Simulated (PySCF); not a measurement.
Gas-phase reaction: 2 AlH + 3 C2H6 = 2 Al(CH3)3 + 2 H

Energies from PySCF, thermal terms from the rigid-rotor harmonic-oscillator model, ideal gas at 1 bar. † marks an energy on the PBE0/def2-TZVP geometry and frequencies; other levels use their own. CCSD(T) freezes the core. 6-31G* has spherical d functions here. Open shells (unrestricted): H (multiplicity 2); the rest are closed-shell singlets. Methyl groups turn as free rotors in Al(CH3)3. CCSD(T) isn't extrapolated to the basis-set limit. The harmonic model lacks anharmonicity and excited electronic states, which grow with temperature; levels with a mode under 35 cm⁻¹ are left out. Internal rotation in C2H6 is treated as a harmonic vibration of one conformer, which makes the entropy rough.

ΔH° and ΔS° at 298 K: CCSD(T)/def2-SVP† 132 kJ, -133 J/K; HF/6-31G* 93 kJ, -138 J/K; PBE/def2-SVP 67 kJ, -131 J/K.

Problem. With the heat capacities included, give log10 K (1 bar) at 600, 800, 1200, 1400, 1800 K from CCSD(T)/def2-SVP†, HF/6-31G*, PBE/def2-SVP.

Solution. 
```csv
T (K),CCSD(T)/def2-SVP†,HF/6-31G*,PBE/def2-SVP
600,-17.8,-14.8,-12.1
800,-14.5,-12.3,-10.2
1200,-11.0,-9.6,-8.1
1400,-9.9,-8.8,-7.4
1800,-8.5,-7.6,-6.5
```
